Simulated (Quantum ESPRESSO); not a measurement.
Cs2KSbBr6: field gradients at the nuclei

```xyz
10
Lattice="0.0000 5.9878 5.9878 5.9878 0.0000 5.9878 5.9878 5.9878 0.0000" Properties=species:S:1:pos:R:3 pbc="T T T"
K      5.9878     5.9878     5.9878
Cs     8.9817     8.9817     8.9817
Cs     2.9939     2.9939     2.9939
Sb     0.0000     0.0000     0.0000
Br     2.8175     5.9878     5.9878
Br     9.1581     5.9878     5.9878
Br     5.9878     2.8175     5.9878
Br     5.9878     9.1581     5.9878
Br     5.9878     5.9878     2.8175
Br     5.9878     5.9878     9.1581
```
The cell comes from the Materials Project (a computed structure). It is Cs2KSbBr6 in Fm-3m; whether this form has been observed was not checked. Stability against distortions was not tested.

Convention: |Vzz| is the largest principal value, η_Q = (Vxx − Vyy)/Vzz, |C_Q| = |eQVzz/h|. Cores are frozen. Against all-electron runs on small test molecules, this scheme's |Vzz| missed by −5 % on Br.

Quadrupole moments taken as inputs (sizes, barn, from the tables of PySCF and pymatgen): ³⁹K 0.0585, ¹³³Cs 0.00343, ¹²¹Sb 0.543, ⁷⁹Br 0.313.

### Question
What do the calculations give at each independent site (field gradients by a PBE PAW density (pw.x of a modified build of Quantum ESPRESSO, JTH datasets) with the all-electron reconstruction of Petrilli and co-workers, 20 Ha, k-mesh 4×4×4 through Γ)?

### Answer
```json
[
 {"site": "K (atom 1)", "site symmetry": "m-3m", "Vzz (a.u.)": "0", "η_Q": "–", "∣C_Q∣ (MHz)": "0 (³⁹K)"},
 {"site": "Cs (atoms 2, 3)", "site symmetry": "-43m", "Vzz (a.u.)": "0", "η_Q": "–", "∣C_Q∣ (MHz)": "0 (¹³³Cs)"},
 {"site": "Sb (atom 4)", "site symmetry": "m-3m", "Vzz (a.u.)": "0", "η_Q": "–", "∣C_Q∣ (MHz)": "0 (¹²¹Sb)"},
 {"site": "Br (atoms 5, 6, 7, 8, 9, 10)", "site symmetry": "4mm", "Vzz (a.u.)": "2.330", "η_Q": "0.00", "∣C_Q∣ (MHz)": "171 (⁷⁹Br)"}
]
```
